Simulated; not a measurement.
**Generalised stacking fault on (111) (shuffle set) of a GaAs-GaSb solid solution (48 atoms): cheaper and dearer calculations compared**

The cell holds 48 atoms: 24 Ga, 10 Sb and 14 As. Cell: a = 8.267 Å, b = 7.159 Å, c = 20.252 Å, α = 90.0°, β = 89.0°, γ = 90.0°. It derives from GaAs and GaSb. zinc-blende GaAs (a = 5.8453 A), cell with z along [111], 2 x 1 x 2 periods; the third cell vector is tilted by 0.083 of 1/2[1-10] and lengthened by 0 A, so the cell holds one fault (shuffle set); displaced by a Gaussian of 0.01 A; 10 of 24 As sites given to Sb at random (lattice constant by Vegard's rule between GaAs and GaSb). The structure's axis is c.

| Property | Result |
| --- | --- |
| method | Kohn-Sham DFT, PBE, PAW (set soft_2), plane waves (and 5 further levels or steps) |
| program | unnamed code |
| settings of one run | cutoff 420 eV, 2×2×1 k-mesh, Gaussian occupations, smearing width 0.05 eV, threads 4, repeats 1×1×1 |
| cost | 8 runs, 9.4 min in all on 4 threads of Intel Xeon 6975P-C (Granite Rapids), shared host (the runs of this entry) |
| notes | At 48 atoms the fastest of the runs at a preset level, support functions low, takes roughly 2.2 times the time of plane waves (whose run also made extra analyses, so the like-for-like ratio is larger), in 11 SCF cycles against 8. The geometry was built by rule, was displaced at random and isn’t relaxed at this level: its force components are 0.50 eV/Å r.m.s. The host structure and its lattice constant were typed by rule, without a check against the phase diagram. The levels lack spin–orbit coupling, which is large for the heavy elements here. |
| free energy per atom | -4658.9890 eV/atom |
| density | 5.46 g/cm³ |
| pressure | 3.512 GPa |
| r.m.s. force component | 0.5003 eV/Å |
| wall time of the 7 DFT runs | 9.4 min |

No finished run tests a higher cutoff or a denser k-mesh on its own, so convergence there is open, and in a cell without a clear gap sampling can be the largest error. Of the numerical variants, support functions high (0.017 %) and support functions low (0.12 %) stay within 1 % of the reference; cutoff 250 eV (3.9 %) lies over 1 %. Among the changes of functional, dispersion, potentials or spin set against this reference, functional LDA moves the forces most, by 38 meV/Å r.m.s. (7.6 %).

[Hosts, paths, dates, database ids (printed as entryN), source tags and the programs' standing remarks are cut or masked in the printed files.]
